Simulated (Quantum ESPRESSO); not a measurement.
## How a calculation on BN (P1, 8 atoms in the cell) responds to its settings

```yaml
crystal:
  lattice:
    - [2.63687, 0.00000, 0.00000]
    - [-1.31844, 2.28360, 0.00000]
    - [0.00000, 0.00000, 8.63244]
  atoms:
    - { symbol: B, position: [0.00234, 0.00607, 0.99920] }
    - { symbol: B, position: [0.98367, 0.99120, 0.49971] }
    - { symbol: B, position: [0.66733, 0.32644, 0.74897] }
    - { symbol: B, position: [0.34086, 0.65995, 0.25031] }
    - { symbol: N, position: [0.00873, 0.00450, 0.81038] }
    - { symbol: N, position: [0.99825, 0.00779, 0.31369] }
    - { symbol: N, position: [0.66194, 0.32832, 0.56410] }
    - { symbol: N, position: [0.33688, 0.67573, 0.06489] }
```

Base run A: LDA (PZ), GBRV 1.5 ultrasoft (LDA) pseudopotentials (Quantum ESPRESSO), self-consistent single point.

Its settings: ecutwfc = 40 Ry; ecutrho = 200 Ry; occupations = smearing; smearing = methfessel-paxton; degauss = 0.0073499 Ry; potentials = {B: b_lda_v1.4.uspp.F.UPF, N: n_lda_v1.2.uspp.F.UPF}; K_POINTS = automatic 11 11 3 0 0 0; conv_thr = 1e-08 Ry; mixing_beta = 0.3.

The starting cell was generated: these elements placed on a structure prototype, without a prior relaxation; it need not be a known phase or ordering of this composition. Its atoms were displaced at random from the sites of space group no. 186. In the base run, with a pressure of about -38 GPa the cell is away from its equilibrium volume at this level.

Runs:
- B: ecutwfc: 40 Ry → 75 Ry; ecutrho: 200 Ry → 600 Ry; pseudopotentials: {B: b_lda_v1.4.uspp.F.UPF, N: n_lda_v1.2.uspp.F.UPF} → {B: B_pbe_v1.01.uspp.F.UPF, N: N.oncvpsp.upf}; input_dft: default → pbesol [PBEsol]
- C: ecutwfc: 40 Ry → 75 Ry; ecutrho: 200 Ry → 600 Ry; pseudopotentials: {B: b_lda_v1.4.uspp.F.UPF, N: n_lda_v1.2.uspp.F.UPF} → {B: B_pbe_v1.01.uspp.F.UPF, N: N.oncvpsp.upf}; input_dft: default → rpbe [RPBE]
- D: ecutwfc: 40 Ry → 75 Ry; ecutrho: 200 Ry → 600 Ry; pseudopotentials: {B: b_lda_v1.4.uspp.F.UPF, N: n_lda_v1.2.uspp.F.UPF} → {B: B_pbe_v1.01.uspp.F.UPF, N: N.oncvpsp.upf}; input_dft: default → revpbe [revPBE]
- E: ecutwfc: 40 Ry → 75 Ry; ecutrho: 200 Ry → 600 Ry; pseudopotentials: {B: b_lda_v1.4.uspp.F.UPF, N: n_lda_v1.2.uspp.F.UPF} → {B: B_pbe_v1.01.uspp.F.UPF, N: N.oncvpsp.upf}; input_dft: default → blyp [BLYP]
- F: ecutwfc: 40 Ry → 75 Ry; ecutrho: 200 Ry → 600 Ry; pseudopotentials: {B: b_lda_v1.4.uspp.F.UPF, N: n_lda_v1.2.uspp.F.UPF} → {B: B_pbe_v1.01.uspp.F.UPF, N: N.oncvpsp.upf}; input_dft: default → wc [Wu-Cohen GGA]
- G: ecutwfc: 40 Ry → 75 Ry; ecutrho: 200 Ry → 600 Ry; pseudopotentials: {B: b_lda_v1.4.uspp.F.UPF, N: n_lda_v1.2.uspp.F.UPF} → {B: B_pbe_v1.01.uspp.F.UPF, N: N.oncvpsp.upf}; input_dft: default → pw91 [PW91]
- H: ecutwfc: 40 Ry → 75 Ry; ecutrho: 200 Ry → 600 Ry; pseudopotentials: {B: b_lda_v1.4.uspp.F.UPF, N: n_lda_v1.2.uspp.F.UPF} → {B: B_pbe_v1.01.uspp.F.UPF, N: N.oncvpsp.upf}; input_dft: default → vdw-df2 [vdW-DF2]
- I: ecutwfc: 40 Ry → 75 Ry; ecutrho: 200 Ry → 600 Ry; pseudopotentials: {B: b_lda_v1.4.uspp.F.UPF, N: n_lda_v1.2.uspp.F.UPF} → {B: B_pbe_v1.01.uspp.F.UPF, N: N.oncvpsp.upf}; input_dft: default → vdw-df-cx [vdW-DF-cx]

```csv
run,pressure (GPa),largest force (eV/Å),gap on the mesh (eV)
A,-38.14,0.973,5.018
B,…,0.973,4.996
C,-25.08,0.980,5.273
D,-25.89,0.979,5.247
E,-19.80,1.001,…
F,-32.64,0.971,5.029
G,…,0.981,5.209
H,-14.92,1.005,5.656
I,-31.26,0.976,5.123
```

Problem. What belongs in the gaps?

Solution. 
- B, pressure (GPa): -33.21
- E, gap on the mesh (eV): 5.472
- G, pressure (GPa): -28.10
